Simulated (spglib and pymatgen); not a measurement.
Na$_{3}$ScCl$_{6}$: one structure

```cif
data_Cl12Na6Sc2
_chemical_formula_sum 'Na6 Sc2 Cl12'
_space_group_name_H-M_alt 'P21/c'
_space_group_IT_number 14
_space_group_name_Hall '-P 2ybc'
_cell_length_a 6.64925
_cell_length_b 7.13071
_cell_length_c 11.83470
_cell_angle_alpha 90.000
_cell_angle_beta 123.565
_cell_angle_gamma 90.000
loop_
_atom_site_label
_atom_site_type_symbol
_atom_site_symmetry_multiplicity
_atom_site_Wyckoff_symbol
_atom_site_fract_x
_atom_site_fract_y
_atom_site_fract_z
_atom_site_occupancy
Na1 Na 4 e 0.28792 0.41807 0.25722 1
Na2 Na 2 d 0.50000 0.00000 0.50000 1
Sc1 Sc 2 a 0.00000 0.00000 0.00000 1
Cl1 Cl 4 e 0.09772 0.05587 0.23451 1
Cl2 Cl 4 e 0.24106 0.70354 0.07550 1
Cl3 Cl 4 e 0.36894 0.17768 0.06274 1
```

**Question.** Compute the powder pattern for Co Kα radiation (λ = 1.79026 Å).

**Answer.** Simulated powder pattern, Co Kα, λ = 1.79026 Å (kinematic, ideal powder, no thermal factors, no anomalous dispersion; the 30 strongest lines at most, above 1 %, up to 2θ = 90°):

```csv
2θ (°),I/Imax (%),hkl
17.82,60,(011)
18.78,29,(-1 0 2)
20.92,24,(002)
21.21,62,(-1 1 1)
29.85,29,(111)
30.09,23,(-1 1 3)
34.56,92,(-2 1 2)
34.74,48,(120)
34.85,29,(-1 2 2)
35.21,78,(102)
35.52,95,(-1 0 4)
36.09,100,(-2 1 1)+(022)
36.30,47,(-2 1 3)
38.23,27,(112)
38.52,63,(-1 1 4)
39.39,56,(121)
39.58,34,(-1 2 3)
42.58,46,(004)
43.20,74,(-2 2 2)
43.48,26,(023)
47.15,53,(-1 3 1)
48.20,25,(-1 1 5)
48.31,39,(220)
48.38,34,(130)
52.39,50,(024)
54.05,22,(-2 0 6)
54.59,70,(-3 1 1)
55.03,49,(-3 1 5)
62.65,33,(-1 4 1)
65.17,23,(-2 3 5)
```

The structure is the DFT-relaxed one (GGA, GGA+U or r2SCAN) of Materials Project entry mp-1189516. Analysis: spglib and pymatgen, 0.01 Å.
